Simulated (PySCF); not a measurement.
Precursor series Nb F-OH. Gas-phase values, no solvent. One relaxed conformer stands for each flexible species; it need not be the lowest. In the def2 sets, heavy atoms carry core potentials. All members: neutral, multiplicity 1. Level: TPSSh-D3(BJ)/def2-TZVP // r2SCAN-D4/def2-SVP (PySCF), beside PBE-D3(BJ)/def2-TZVP // r2SCAN-D4/def2-SVP (PySCF) at the same geometries. 

| species | HOMO–LUMO gap, PBE (eV) | HOMO–LUMO gap, TPSSh-D3(BJ) (eV) |
|---|---|---|
| [Nb(OH)5] | 4.51 | 5.63 |
| [Nb(F)(OH)4] | 4.92 | withheld |
| [Nb(F)2(OH)3] | 5.00 | 6.17 |
| [Nb(F)3(OH)2] | 5.22 | 6.37 |
| [Nb(F)4(OH)] | 5.64 | 6.91 |
| [Nb(F)5] | 6.01 | 7.27 |

Problem. Fit y = a + b·x, y being the HOMO–LUMO gap at the first level, to the 5 complete rows by least squares, with x = the PBE value in eV. Give a, b and the rms residual, and predict the withheld value.

Solution. Means of the 5 rows: x̄ = 5.276, ȳ = 6.47 eV. Σ(x − x̄)² = 1.3373 and Σ(x − x̄)(y − ȳ) = 1.4792, so b = 1.106 and a = ȳ − b·x̄ = 0.635 eV. The rms residual is 0.025 eV. At x = 4.92 the line gives 6.08 eV. The run for [Nb(F)(OH)4] gave 6.07 eV, so the line is off by 0.01 eV, within twice the rms residual.

Codes: PySCF.
